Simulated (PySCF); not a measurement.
Gas-phase reaction: WF6 + 2 HO2 ⇌ WO2(OH)2 + 6 F

Energies from PySCF (xtb for GFN2), thermal terms from the rigid-rotor harmonic-oscillator model, ideal gas at 1 bar. † marks an energy on the PBE0/def2-TZVP geometry and frequencies; other levels use their own. MP2 freezes the core. Open shells (unrestricted): HO2 (multiplicity 2), F (multiplicity 2); the rest are closed-shell singlets. GFN2 has no spin-polarisation term. Spin-orbit splitting is ignored; it lowers the true energy and changes the entropy of F. W: scalar-relativistic def2 core potential, no spin-orbit coupling. MP2 isn't extrapolated to the basis-set limit. Warning, point group unlike the PBE0 one: WO2(OH)2 (GFN2-xTB).

MP2/def2-TZVPP† gives ΔH°(298 K) = 1240 kJ.

Question: What do ωB97M-V/def2-TZVP†, GFN2-xTB, PBE0/def2-TZVP give?

Answer: ωB97M-V/def2-TZVP†: 1347 kJ; GFN2-xTB: 1888 kJ; PBE0/def2-TZVP: 1321 kJ. For scale, ΔH°(298 K) is 1240 kJ at this level, 1347 kJ at ωB97M-V/def2-TZVP†, and runs from 639 to 1888 kJ over the 17 levels computed.
